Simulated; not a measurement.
# armchair graphene nanoribbon (N = 4, H edges): bands by functional and under strain, part 3 of 3

Wanted: the relaxed geometry and the bands of the armchair graphene nanoribbon (N = 4, H edges).

DFT PBE, plane waves, PAW; relaxation of a wire's period (the session's first sound run).

So far, band gap (eV): step 3 (bands of the perfect wire, PBE) 2.46; step 4 (another level of theory, level LDA, cutoff 420 eV, LDA PBE) 2.44; step 5 (levels at the same atoms, level PBEsol, cutoff 420 eV, PBEsol PBE) 2.45; step 6 (another level of theory, level r2SCAN, cutoff 500 eV, r2SCAN PBE) 2.63.

## Step 8: Strain along the wire, period over the relaxed period 1.1, k-mesh 1×1×13

This step: DFT PBE, plane waves, PAW; relaxation at a fixed period.

The period is set to 1.1 times the relaxed one and the atoms relax within it: strain changes bond lengths and angles, which shifts the bands against each other. Against the first PBE run of this kind, the mesh along the wire has 13 points against 19.

The cell differs from the one that the last finished run ended in (c 4.324 → 4.756 Å).

The input, input.yaml:

```yaml
crystal:
  lattice:
    - [12.543, 0.0, 0.0]
    - [0.0, 7.0, 0.0]
    - [0.0, 0.0, 4.7563135848]
  atoms:
    - { symbol: C, position: [0.354757898, 0.5, 0.008257472] }
    - { symbol: C, position: [0.548978842, 0.5, 0.999325095] }
    - { symbol: C, position: [0.354757898, 0.5, 0.325075861] }
    - { symbol: C, position: [0.548978842, 0.5, 0.334008238] }
    - { symbol: H, position: [0.721727157, 0.5, 0.389700584] }
    - { symbol: H, position: [0.27823797, 0.5, 0.44363275] }
    - { symbol: C, position: [0.450986285, 0.5, 0.499325095] }
    - { symbol: C, position: [0.645207229, 0.5, 0.508257472] }
    - { symbol: C, position: [0.450986285, 0.5, 0.834008238] }
    - { symbol: C, position: [0.645207229, 0.5, 0.825075861] }
    - { symbol: H, position: [0.27823797, 0.5, 0.889700584] }
    - { symbol: H, position: [0.721727157, 0.5, 0.94363275] }
kpoints:
  mp_grid: { grid: [1, 1, 13] }
  band_path: { path: ["Γ", Z], npoints: 50 }
scf:
  occupations: { method: fermi_dirac, width: 0.05 }
hamiltonian:
  xc: pbe
relax:
  max_steps: 40
  f_tol: 0.02
output:
  stress: true
```

On the command line:

```sh
$ dft run input.yaml --threads 8 --pin off --max-ram 16384MiB --backend cpu --events-out ev --progress --plain --runs-dir out
```

Numbers of over 12 decimals in the logs are rounded to 6 here.

The log of the run:

```text
Warning: output.stress: scf.convergence.dr2_threshold = 1e-7 eV (the SCF's general default) is looser than the 1.2e-9 eV advised for a printed stress (1e-10 eV for each atom of the cell: 12). What an SCF threshold leaves in a stress goes as its square root, and in the free energy as the threshold itself, and one threshold admits the most on a small cell: [figures from the program's tests cut] Every solve of this run  [...]
[...]
Crystal: 12 atoms, lattice volume = 417.609 Å³
Basis set: ecut = 420 eV, 8153 PW (Γ), exchange–correlation on 180×96×64 points (8 copies of the dense FFT grid, shifted against one another)
Bands: 30, of which v1, the nominal top of the filled ones, is band 18 counted from 1 (17 counted from 0)
Symmetry: 8 space group operations
[...]
k-points: 7 of 13
[...]
SCF iter   1: F=—  HF=-2068.796327 eV  |F-HF|=—  |Δ(HF+E_count)|=         —  Δρ=1.82e-3  dr2=2.08e-2  ethr=1.77e-3  ⟨swp⟩=6.0  Hψ=1081  notcnv=0  defer=12
[...]
SCF iter   6: F=-2068.797813 eV  HF=-2068.797813 eV  |F-HF|=3.80e-8  |Δ(HF+E_count)|=   1.26e-6  Δρ=5.20e-6  dr2=8.22e-8  ethr=9.82e-9  ⟨swp⟩=2.9  Hψ=641  notcnv=0
SCF 1 converged in 6 iterations: F = -2068.797813 eV  dr2 = 8.22e-8
[...]
relax step   1: F+E_penalty+E_count = -2068.79781260 eV  Δ(F+E_penalty+E_count) = +0.000e0 eV  max|allowed force component| = 1.753e0 eV/Å  Δτ_max = 0.0000 Å  (6 SCF iters, dr2 threshold 1.00e-5 eV, accepted)
[...]
SCF iter   1: F=—  HF=-2069.304744 eV  |F-HF|=—  |Δ(HF+E_count)|=         —  Δρ=9.52e-3  dr2=2.87e-1  ethr=7.32e-4  ⟨swp⟩=1.0  Hψ=873  notcnv=0  defer=38
eigensolver tolerance schedule calibrated: the retry pair's looser diagonalisation under-reported the residual by θ = 0.08 (0.13/decade); ethr = c·dr2/N_el runs at the constant in force after the calibration composes with the one it found (an armed cap, an earlier calibration), c = 5.7e-2
[...]
SCF iter   2: F=—  HF=-2069.239433 eV  |F-HF|=—  |Δ(HF+E_count)|=   6.53e-2  Δρ=3.79e-3  dr2=2.94e-2  ethr=4.57e-4  ⟨swp⟩=2.3  Hψ=327  notcnv=0  defer=39
[...]
SCF iter   5: F=-2069.239140 eV  HF=-2069.239138 eV  |F-HF|=2.27e-6  |Δ(HF+E_count)|=   9.03e-5  Δρ=5.34e-5  dr2=1.00e-5  ethr=1.59e-7  ⟨swp⟩=3.0  Hψ=763  notcnv=0
SCF 2 converged in 5 iterations: F = -2069.239140 eV  dr2 = 1.00e-5
[...]
relax step   2: F+E_penalty+E_count = -2069.23914011 eV  Δ(F+E_penalty+E_count) = -4.413e-1 eV  max|allowed force component| = 7.362e-1 eV/Å  Δτ_max = 0.1124 Å  (5 SCF iters, dr2 threshold 1.00e-4 eV, accepted)
SCF iter   1: F=—  HF=-2069.299514 eV  |F-HF|=—  |Δ(HF+E_count)|=         —  Δρ=4.20e-3  dr2=6.14e-2  ethr=1.23e-3  ⟨swp⟩=3.0  Hψ=505  notcnv=0  defer=39
[...]
SCF iter   5: F=-2069.283660 eV  HF=-2069.283660 eV  |F-HF|=1.32e-7  |Δ(HF+E_count)|=   2.09e-5  Δρ=1.97e-5  dr2=1.41e-6  ethr=9.41e-8  ⟨swp⟩=5.0  Hψ=608  notcnv=0
SCF 3 converged in 5 iterations: F = -2069.283660 eV  dr2 = 1.41e-6
[...]
relax step   3: F+E_penalty+E_count = -2069.28366026 eV  Δ(F+E_penalty+E_count) = -4.452e-2 eV  max|allowed force component| = 8.906e-2 eV/Å  Δτ_max = 0.0446 Å  (5 SCF iters, dr2 threshold 3.39e-5 eV, accepted)
[...]
relax step   4: F+E_penalty+E_count = -2069.28431354 eV  Δ(F+E_penalty+E_count) = -6.533e-4 eV  max|allowed force component| = 2.240e-2 eV/Å  Δτ_max = 0.0045 Å  (4 SCF iters, dr2 threshold 4.96e-7 eV, accepted)
SCF iter   1: F=—  HF=-2069.284155 eV  |F-HF|=—  |Δ(HF+E_count)|=         —  Δρ=1.55e-4  dr2=5.70e-5  ethr=1.83e-6  ⟨swp⟩=2.0  Hψ=430  notcnv=0  defer=41
[...]
SCF iter   4: F=-2069.284351 eV  HF=-2069.284351 eV  |F-HF|=3.14e-8  |Δ(HF+E_count)|=   1.56e-7  Δρ=4.56e-6  dr2=7.10e-8  ethr=2.78e-10  ⟨swp⟩=3.1  Hψ=751  notcnv=0
SCF 5 converged in 4 iterations: F = -2069.284351 eV  dr2 = 7.10e-8
relax step   5: F+E_penalty+E_count = -2069.28435133 eV  Δ(F+E_penalty+E_count) = -3.779e-5 eV  max|allowed force component| = 1.606e-2 eV/Å  Δτ_max = 0.0011 Å  (4 SCF iters, accepted)
[...]
the band table was solved once a step of the walk had ended and its energy, with any forces and stress, was formed, with the checks that follow a solve (1602 applications of the Hamiltonian). They found nothing against the state; the energy, forces and stress were not computed again (output.eigenvalues in the input reference)
[...]
SCF converged after 4 iterations
Free energy (F): -2069.284351 eV
[...]
Internal energy: -2069.284351 eV  (E = F + TS)
E sigma→0 (E₀):  -2069.284351 eV
Entropy (-TS):   -0.000000 eV (-0.000 meV/atom)
Fermi energy:    -1.970700 eV
[...]
--- Forces (eV/Å), atoms counted from 1 ---
  atom   1  C      0.00439970     0.00000000     0.00415735
  atom   2  C      0.00644097    -0.00000000     0.01606425
  atom   3  C      0.00439970    -0.00000000    -0.00415735
  atom   4  C      0.00644097     0.00000000    -0.01606425
  atom   5  H     -0.00234790     0.00000000    -0.00199119
  atom   6  H      0.00234790     0.00000000     0.00199119
  atom   7  C     -0.00644097     0.00000000     0.01606425
  atom   8  C     -0.00439970     0.00000000     0.00415735
  atom   9  C     -0.00644097    -0.00000000    -0.01606425
  atom  10  C     -0.00439970    -0.00000000    -0.00415735
  atom  11  H      0.00234790     0.00000000    -0.00199119
  atom  12  H     -0.00234790     0.00000000     0.00199119
  max |Σ_I F_I| component: 8.67e-19 eV/Å
--- Stress (GPa, compression-positive) ---
       -0.017770       0.000000       0.000000
        0.000000       0.099022       0.000000
        0.000000       0.000000     -11.558775
  P = ⅓ Tr σ = -3.8258 GPa (-38.258 kbar)
--- Band table (eV; the first three rows and the last of 7) ---
  k-point 0: bands = [... 14 lower, -5.7992, -5.3220, -3.9987, -2.8316, -1.1069, -0.6902, 0.9485, 1.6001, ... 8 higher]
  k-point 1: bands = [... 14 lower, -5.7769, -5.3695, -4.1396, -2.9238, -1.0254, -0.5148, 0.9829, 1.6331, ... 8 higher]
  k-point 2: bands = [... 14 lower, -5.7156, -5.5056, -4.4839, -3.1594, -0.8174, -0.0657, 1.0894, 1.7299, ... 8 higher]
  k-point 6: bands = [... 14 lower, -6.5363, -6.4721, -4.7705, -4.4791, 0.4896, 0.8585, 2.2914, 2.6348, ... 8 higher]
--- Relaxed structure (5 steps of the walk, 5 accepted, 0 SCFs on fresh bases) ---
  F+E_penalty+E_count = -2069.28435133 eV   max|allowed force component| = 1.606e-2 eV/Å
  atoms:
    - { symbol: C, position: [0.358510, 0.5, 0.017862] }
    - { symbol: C, position: [0.548993, 0.5, 0.997990] }
    - { symbol: C, position: [0.358510, 0.5, 0.315471] }
    - { symbol: C, position: [0.548993, 0.5, 0.335343] }
    - { symbol: H, position: [0.720553, 0.5, 0.421704] }
    - { symbol: H, position: [0.279412, 0.5, 0.411630] }
    - { symbol: C, position: [0.450972, 0.5, 0.497990] }
    - { symbol: C, position: [0.641456, 0.5, 0.517862] }
    - { symbol: C, position: [0.450972, 0.5, 0.835343] }
    - { symbol: C, position: [0.641456, 0.5, 0.815471] }
    - { symbol: H, position: [0.279412, 0.5, 0.921704] }
    - { symbol: H, position: [0.720553, 0.5, 0.911630] }
```

The job ended after 5.7 s (8 threads of Arm Neoverse V1, shared host; peak memory 0.95 GiB).

The steps of the relaxation:

```
step  energy less that of the first step (eV)  largest force component (eV/Å)
   1                                   0.0000                          1.7526
   2                                  -0.4413                          0.7362
   3                                  -0.4858                          0.0891
   4                                  -0.4865                          0.0224
   5                                  -0.4865                          0.0161
```

Forces are held to the 8 operations that the run works with; a distortion that breaks them can't arise in this run.

The atoms that moved most (Å):

```
atom      dx     dy      dz  length
 H12  -0.015  0.000  -0.152   0.153
  H6   0.015  0.000  -0.152   0.153
 H11   0.015  0.000   0.152   0.153
  H5  -0.015  0.000   0.152   0.153
  C1   0.047  0.000   0.046   0.066
  C8  -0.047  0.000   0.046   0.066
  C3   0.047  0.000  -0.046   0.066
 C10  -0.047  0.000  -0.046   0.066
```

The relaxed structure:

```xyz
12
Lattice="12.5430 0.0000 0.0000 0.0000 7.0000 0.0000 0.0000 0.0000 4.7563" Properties=species:S:1:pos:R:3
C     4.4968    3.5000    0.0850
C     6.8860    3.5000    4.7468
C     4.4968    3.5000    1.5005
C     6.8860    3.5000    1.5950
H     9.0379    3.5000    2.0058
H     3.5047    3.5000    1.9578
C     5.6565    3.5000    2.3686
C     8.0458    3.5000    2.4631
C     5.6565    3.5000    3.9732
C     8.0458    3.5000    3.8786
H     3.5047    3.5000    4.3839
H     9.0379    3.5000    4.3360
```

Numbers from this step:

```yaml
band_gap: 1.725 eV
```

Electronic bands along the path, in eV, zero at the Fermi level:

```
  point  band 15  band 16  band 17  band 18  band 19  band 20  band 21  band 22
      Γ    -3.83    -3.35    -2.03    -0.86     0.86     1.28     2.92     3.57
halfway    -3.80    -3.67    -3.00    -1.58     1.51     2.65     3.30     3.90
      Z    -4.69    -4.69    -2.66    -2.66     2.65     2.65     4.48     4.48
```

The gap is 1.72 eV, against 2.46 eV under PBE at the relaxed period.

## Step 9: At a strained period, period over the relaxed period 1.06, k-mesh 1×1×14

The period is set to 1.06 times the relaxed one and the atoms relax within it: strain changes bond lengths and angles, which shifts the bands against each other. Against the first PBE run of this kind, the mesh along the wire has 14 points against 19.

The cell differs from the one that the last finished run ended in (c 4.756 → 4.583 Å).

input.yaml, as its differences from that of step 8:

```diff
@@ -4,3 +4,3 @@
     - [0.0, 7.0, 0.0]
-    - [0.0, 0.0, 4.7563135848]
+    - [0.0, 0.0, 4.5833567272]
   atoms:
@@ -19,3 +19,3 @@
 kpoints:
-  mp_grid: { grid: [1, 1, 13] }
+  mp_grid: { grid: [1, 1, 14] }
   band_path: { path: ["Γ", Z], npoints: 50 }
```

The log of the run:

```text
[...]
Crystal: 12 atoms, lattice volume = 402.423 Å³
Basis set: ecut = 420 eV, 7849 PW (Γ), exchange–correlation on 180×96×64 points (8 copies of the dense FFT grid, shifted against one another)
Bands: 30, of which v1, the nominal top of the filled ones, is band 18 counted from 1 (17 counted from 0)
Symmetry: 8 space group operations
[...]
- { symbol: C, position: [0.548870, 0.5, 0.333663] }
    - { symbol: H, position: [0.720860, 0.5, 0.409214] }
    - { symbol: H, position: [0.279106, 0.5, 0.424120] }
    - { symbol: C, position: [0.451095, 0.5, 0.499670] }
    - { symbol: C, position: [0.642743, 0.5, 0.514110] }
    - { symbol: C, position: [0.451095, 0.5, 0.833663] }
    - { symbol: C, position: [0.642743, 0.5, 0.819223] }
    - { symbol: H, position: [0.279106, 0.5, 0.909214] }
    - { symbol: H, position: [0.720860, 0.5, 0.924120] }
[key lines of the parts left out:]
SCF converged after 5 iterations
Free energy (F): -2070.214671 eV
Fermi energy:    -1.827600 eV
P = ⅓ Tr σ = -2.5800 GPa (-25.800 kbar)
```

Wall time 5.3 s (8 threads); peak memory 0.92 GiB.

Step by step:

```
step  energy less that of the first step (eV)  largest force component (eV/Å)
   1                                   0.0000                          1.4457
   2                                  -0.1754                          0.5249
   3                                  -0.1928                          0.0421
   4                                  -0.1929                          0.0164
```

Forces are held to the 8 operations that the run works with; a distortion that breaks them can't arise in this run.

The atoms that moved most (Å):

```
atom      dx     dy      dz  length
  H6   0.011  0.000  -0.089   0.090
 H12  -0.011  0.000  -0.089   0.090
 H11   0.011  0.000   0.089   0.090
  H5  -0.011  0.000   0.089   0.090
  C1   0.031  0.000   0.027   0.041
  C8  -0.031  0.000   0.027   0.041
 C10  -0.031  0.000  -0.027   0.041
  C3   0.031  0.000  -0.027   0.041
```

Final coordinates:

```cif
data_structure
_symmetry_space_group_name_H-M 'P 1'
_symmetry_Int_Tables_number 1
_cell_length_a 12.5430
_cell_length_b 7.0000
_cell_length_c 4.5834
_cell_angle_alpha 90.000
_cell_angle_beta 90.000
_cell_angle_gamma 90.000
_cell_volume 402.42
loop_
_atom_site_label
_atom_site_type_symbol
_atom_site_fract_x
_atom_site_fract_y
_atom_site_fract_z
_atom_site_occupancy
C1 C 0.35722 0.50000 0.01411 1
C2 C 0.54887 0.50000 0.99967 1
C3 C 0.35722 0.50000 0.31922 1
C4 C 0.54887 0.50000 0.33366 1
H5 H 0.72086 0.50000 0.40921 1
H6 H 0.27911 0.50000 0.42412 1
C7 C 0.45110 0.50000 0.49967 1
C8 C 0.64274 0.50000 0.51411 1
C9 C 0.45110 0.50000 0.83366 1
C10 C 0.64274 0.50000 0.81922 1
H11 H 0.27911 0.50000 0.90921 1
H12 H 0.72086 0.50000 0.92412 1
```

Numbers from this step:

| Property | Result |
| --- | --- |
| band gap | 2.040 eV |

Electronic bands along the path, in eV, zero at the Fermi level:

```
  point  band 15  band 16  band 17  band 18  band 19  band 20  band 21  band 22
      Γ    -4.03    -3.38    -1.80    -1.02     1.02     1.19     2.85     3.48
halfway    -3.92    -3.79    -3.04    -1.70     1.56     2.78     3.27     3.88
      Z    -4.81    -4.81    -2.82    -2.82     2.67     2.67     4.53     4.53
```

The gap is 2.04 eV, against 2.46 eV under PBE at the relaxed period.

## Step 10: A repeat with changed settings

This step: DFT LDA, plane waves, PAW; bands of a perfect wire at the PBE geometry; changed: basis.ecutwfc = "400 K", scf.max_iter = 50.

The input of the band run (LDA) is made doubtful on purpose.

input.yaml, as its differences from that of step 9:

```diff
@@ -4,3 +4,3 @@
     - [0.0, 7.0, 0.0]
-    - [0.0, 0.0, 4.5833567272]
+    - [0.0, 0.0, 4.3239214408]
   atoms:
@@ -23,8 +23,6 @@
   occupations: { method: fermi_dirac, width: 0.05 }
+  max_iter: 50
 hamiltonian:
-  xc: pbe
-relax:
-  max_steps: 40
-  f_tol: 0.02
-output:
-  stress: true
+  xc: lda
+basis:
+  ecutwfc: "400 K"
```

The log of the run:

```text
Error: inconsistent input (basis.ecutwfc, kpoints): the smallest per-k basis holds n_pw = 0 plane waves (k-point 1, counted from 0 among those solved) but the deck needs at least 19 band(s) per channel, and no run solves more bands than the smallest per-k basis has plane waves; raise basis.ecutwfc until the smallest per-k basis, which caps the automatic band count, holds at least 19 plane waves
```

Run time: 0.05 s. Hardware: 8 threads; peak memory 0.07 GiB.

The run ended with an error.

The program's message: “Error: inconsistent input (basis.ecutwfc, kpoints): the smallest per-k basis holds n_pw = 0 plane waves (k-point 1, counted from 0 among those solved) but the deck needs at least 19 band(s) per channe …”

The change that led to it: basis.ecutwfc = "400 K".

## Step 11: A varied input: scf.algorithm = "density_mixing"

This step: DFT LDA, plane waves, PAW; bands of a perfect wire at the PBE geometry; changed: scf.algorithm = "density_mixing".

The atoms of the band run (LDA) are kept and the input is varied, to see whether the result depends on it.

input.yaml, as its differences from that of step 10:

```diff
@@ -23,6 +23,4 @@
   occupations: { method: fermi_dirac, width: 0.05 }
-  max_iter: 50
+  algorithm: density_mixing
 hamiltonian:
   xc: lda
-basis:
-  ecutwfc: "400 K"
```

The log of the run:

```text
[...]
Crystal: 12 atoms, lattice volume = 379.645 Å³
Basis set: ecut = 420 eV, 7441 PW (Γ)
Bands: 30, of which v1, the nominal top of the filled ones, is band 18 counted from 1 (17 counted from 0)
Symmetry: 8 space group operations
[...]
k-points: 8 of 14
[...]
--- Band table (eV; the first three rows and the last of 8) ---
  k-point 0: bands = [... 14 lower, -5.9427, -5.2121, -3.2517, -3.0990, -0.6560, -0.5309, 1.1164, 1.6666, ... 8 higher]
  k-point 1: bands = [... 14 lower, -5.9574, -5.2793, -3.4720, -3.1503, -0.5137, -0.4142, 1.1545, 1.7075, ... 8 higher]
  k-point 2: bands = [... 14 lower, -6.0378, -5.4709, -3.9748, -3.3003, -0.4550, 0.1518, 1.2695, 1.8275, ... 8 higher]
  k-point 7: bands = [... 14 lower, -6.8269, -6.8269, -4.8648, -4.8648, 0.7615, 0.7615, 2.9949, 2.9949, ... 8 higher]
[key lines of the parts left out:]
SCF converged after 7 iterations
Free energy (F): -2005.257580 eV
Fermi energy:    -1.868443 eV
```

The job ended after 3.2 s (8 threads; peak memory 0.83 GiB; 23 s of CPU time).

This step gave:

* band gap: 2.443 eV

It took 3.2 s against 3.1 s for the run it varies.

The band gap stays within 0.2 % plus 0.001 of the run it varies.

Against step 4 (now other mixing), the band gap stays at 2.44 eV and the free energy stays within 0.05 meV an atom.

## Step 12: What came out

```json
{"cell length, PBE": "4.324 Å", "conductance, PBE": "4.7e-21 G₀", "gap, PBE": "2.46 eV", "gap, LDA": "2.44 eV", "gap, PBEsol": "2.45 eV", "gap, r2SCAN": "2.63 eV", "gap, period scaled by 1.1": "1.72 eV", "gap, period scaled by 1.06": "2.04 eV"}
```

**Reading.** Under PBE the cell's length is 4.32 Å, and a gap of 2.46 eV makes it a semiconductor. At the relaxed period the wire is gapped under every functional, from 2.44 eV (LDA) to 2.63 eV (r2SCAN). Weak screening in one dimension makes quasiparticle gaps larger than the semilocal gaps, as a rule. Strain matters: under PBE the gap goes from 2.46 eV to 2.04 eV at 1.06 times the period and 1.72 eV at 1.1 times the period. Transport is coherent and elastic here: the atoms are frozen, so scattering by vibrations plays no part.

[Logs are printed without paths, hosts, clocks, repeated set-up lines and the standing remarks that a program may print on its own settings, such as how far it seeks lower states.]

[Hosts, paths, dates, database ids (printed as entryN), source tags and the programs' standing remarks are cut or masked in the printed files.]
